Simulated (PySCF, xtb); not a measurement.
C3H2F3, SMILES [CH]=CC(F)(F)F (connectivity only; charge and spin as stated), charge +1, multiplicity 1.

Harmonic wavenumbers (cm⁻¹) from xtb with GFN2-xTB at its own minimum, in rising order: 13, 220, 312, 332, 479, 491, 503, 650, 677, 768, 790, 875, 998, 1208, 1218, 1911, 2862, 3128.

**Question.** What does PBE-D3(BJ)/def2-SVP run with PySCF give at its own minimum? (The exact figures need the calculation; the answer reports its results.)

**Answer.** 76, 160, 312, 332, 464, 532, 541, 663, 704, 736, 847, 983, 1028, 1288, 1303, 1797, 3035, 3250. Paired by order, the mean absolute difference is 59 cm⁻¹ and the zero-point energies are 24.9 and 25.8 kcal/mol.
